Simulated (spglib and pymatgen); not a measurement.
Simulated powder pattern, Cu Kα, λ = 1.54184 Å (kinematic, ideal powder, no thermal factors, no anomalous dispersion; the 14 strongest lines at most, above 1 %, up to 2θ = 90°):

```csv
2θ (°),I/Imax (%)
28.98,100
31.23,45
31.65,87
36.43,26
37.58,30
38.68,15
39.71,24
44.75,13
46.94,18
54.18,23
58.52,23
60.83,32
61.06,14
69.02,15
```

**Question.** To which candidate does the pattern belong?
A) LuFeC2, Amm2 (No. 38), a = 3.4535 Å, b = 4.4975 Å, c = 5.9128 Å, α = β = γ = 90.00°
B) Lu2FeC4, Ibam (No. 72), a = 7.4298 Å, b = 9.3106 Å, c = 4.9326 Å, α = β = γ = 90.00°
C) Lu3GaC, Pm-3m (No. 221), a = b = c = 4.6857 Å, α = β = γ = 90.00°
D) LuNiC2, Amm2 (No. 38), a = 3.4477 Å, b = 4.4567 Å, c = 5.9140 Å, α = β = γ = 90.00°

**Answer.** B, Lu2FeC4, Ibam (No. 72), a = 7.4298 Å, b = 9.3106 Å, c = 4.9326 Å, α = β = γ = 90.00°

Other candidates: Lu3GaC, DFT-relaxed, Materials Project mp-1206912; LuFeC2, DFT-relaxed, Materials Project mp-1001606; LuNiC2, DFT-relaxed, Materials Project mp-1001603.

Coordinates from mp-1104515 of the Materials Project (computed, not measured). Analysis: spglib and pymatgen, 0.01 Å.
